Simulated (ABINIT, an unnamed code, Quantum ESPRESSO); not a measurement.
# Code comparison for VFe (P1, 2 atoms in the cell)

Self-consistent single point, at a second geometry (lattice scaled by 0.98). First geometry:

```yaml
crystal:
  lattice:
    - [2.93951, 0.00000, 0.00000]
    - [0.00000, 2.93951, 0.00000]
    - [0.00000, 0.00000, 2.93951]
  atoms:
    - { symbol: V, position: [0.51485, 0.49475, 0.49972], spin: 2.0 }
    - { symbol: Fe, position: [0.98515, 0.00525, 0.00028], spin: 4.0 }
```
(The spins are starting values, not results.)

Shared settings, as the unnamed code writes them: kpoints.mp_grid.grid = 6 6 6; scf.occupations.method = fermi_dirac; scf.occupations.width = 0.0073 Ry. Potentials and cutoffs stand in the table.

```tsv
code	model	ΔF from the first geometry (meV/atom)	pressure (GPa)	largest force (eV/Å)	size of the net moment (μB/atom)	cutoff
ABINIT	LDA (PW92), PAW (JTH v2.0 LDA PAW)	-108.8	-18.30	0.225	0.00	30 Ha
unnamed code	LDA (PW92), PAW files made with PBE	-100.2	-16.68	0.250	0.36	default
Quantum ESPRESSO	LDA (PZ), GBRV 1.5 ultrasoft (LDA) pseudopotentials	-99.1	-16.55	0.255	0.35	50 Ry
```

The net moments differ, which can mean other magnetic states; other values may part for that reason too.

On the unnamed code's run: the moments shrank to a small part of their start, a low-spin state that need not be the lowest. The program warned that a starting moment was not kept.

The spread over the programs that give each value: ΔF from the first geometry within 9.7 meV/atom; pressure within 1.75 GPa; largest force within 0.030 eV/Å; size of the net moment within 0.36 μB/atom.

The unnamed code's pressure is given at a fixed set of plane waves, as the other plane-wave codes print theirs; with its correction for the finite basis it is -16.54 GPa. The same LDA comes in different parametrisations, which differ slightly. In the pressure, ABINIT (by 1.61) lies more than 1 GPa from the median of the plane-wave programs.

The shared mesh is coarse (it stands for a supercell whose shortest vector is 17 Å), so the values are not converged in it.

The starting cell comes from a database of computed structures (which also holds hypothetical and non-ambient phases and stackings), without a prior relaxation at this level. Its atoms were displaced at random from the sites of space group no. 221. For this run, on top of that: lattice scaled by 0.98.

Keys are those of the unnamed code.
